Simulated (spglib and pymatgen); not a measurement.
Space group Pnma (No. 62); a = 7.124 Å, b = 4.436 Å, c = 7.736 Å, α = 90.00°, β = 90.00°, γ = 90.00°

| atom | site | symmetry | x | y | z |
|---|---|---|---|---|---|
| Ho | 4c | .m. | 0.0079 | 0.2500 | 0.1993 |
| Al | 4c | .m. | 0.1753 | 0.2500 | 0.5779 |
| Au | 4c | .m. | 0.2141 | 0.7500 | 0.4061 |

The cell is strained by +3 % along [100]; perpendicular directions and fractional coordinates are kept.

Question: Which space group has the crystal after this change?

Answer: Orthorhombic, point group mmm (order 8, from 8), Pearson symbol oP12. (No energy is implied.) Sites in one of the equivalent settings:

Space group Pnma (No. 62); a = 7.3380 Å, b = 4.4364 Å, c = 7.7364 Å, α = β = γ = 90.00°

| atom | site | symmetry | x | y | z |
|---|---|---|---|---|---|
| Ho | 4c | .m. | 0.0079 | 0.2500 | 0.1993 |
| Al | 4c | .m. | 0.1753 | 0.2500 | 0.5779 |
| Au | 4c | .m. | 0.2141 | 0.7500 | 0.4061 |

Structure: Materials Project mp-1102992, relaxed with DFT. By spglib and pymatgen, symprec 0.01 Å.
